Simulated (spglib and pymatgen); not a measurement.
Space group Pnna (No. 52); a = 7.274 Å, b = 9.976 Å, c = 9.629 Å, α = β = γ = 90.00°

```csv
atom,site,symmetry,x,y,z
Ba,4d,2..,0.8187,0.2500,0.2500
Zn,4c,..2,0.2500,0.0000,0.1752
Cl,8e,1,0.0038,0.0366,0.6908
Cl,8e,1,0.1653,0.1836,0.0518
```

Problem. Generate every atomic position in the conventional cell.

Solution. 24 atoms, in fractional coordinates:

```json
[
 {"atom": "Ba", "x": "0.1813", "y": "0.7500", "z": "0.7500"},
 {"atom": "Ba", "x": "0.3187", "y": "0.2500", "z": "0.7500"},
 {"atom": "Ba", "x": "0.6813", "y": "0.7500", "z": "0.2500"},
 {"atom": "Ba", "x": "0.8187", "y": "0.2500", "z": "0.2500"},
 {"atom": "Zn", "x": "0.2500", "y": "0.0000", "z": "0.1752"},
 {"atom": "Zn", "x": "0.2500", "y": "0.5000", "z": "0.3248"},
 {"atom": "Zn", "x": "0.7500", "y": "0.0000", "z": "0.8248"},
 {"atom": "Zn", "x": "0.7500", "y": "0.5000", "z": "0.6752"},
 {"atom": "Cl", "x": "0.0038", "y": "0.0366", "z": "0.6908"},
 {"atom": "Cl", "x": "0.0038", "y": "0.4634", "z": "0.8092"},
 {"atom": "Cl", "x": "0.4962", "y": "0.5366", "z": "0.8092"},
 {"atom": "Cl", "x": "0.4962", "y": "0.9634", "z": "0.6908"},
 {"atom": "Cl", "x": "0.5038", "y": "0.0366", "z": "0.3092"},
 {"atom": "Cl", "x": "0.5038", "y": "0.4634", "z": "0.1908"},
 {"atom": "Cl", "x": "0.9962", "y": "0.5366", "z": "0.1908"},
 {"atom": "Cl", "x": "0.9962", "y": "0.9634", "z": "0.3092"},
 {"atom": "Cl", "x": "0.1653", "y": "0.1836", "z": "0.0518"},
 {"atom": "Cl", "x": "0.1653", "y": "0.3164", "z": "0.4482"},
 {"atom": "Cl", "x": "0.3347", "y": "0.6836", "z": "0.4482"},
 {"atom": "Cl", "x": "0.3347", "y": "0.8164", "z": "0.0518"},
 {"atom": "Cl", "x": "0.6653", "y": "0.1836", "z": "0.9482"},
 {"atom": "Cl", "x": "0.6653", "y": "0.3164", "z": "0.5518"},
 {"atom": "Cl", "x": "0.8347", "y": "0.6836", "z": "0.5518"},
 {"atom": "Cl", "x": "0.8347", "y": "0.8164", "z": "0.9482"}
]
```

The structure is the DFT-relaxed one (GGA, GGA+U or r2SCAN) of Materials Project entry mp-23373. (spglib and pymatgen; tolerance 0.01 Å.)
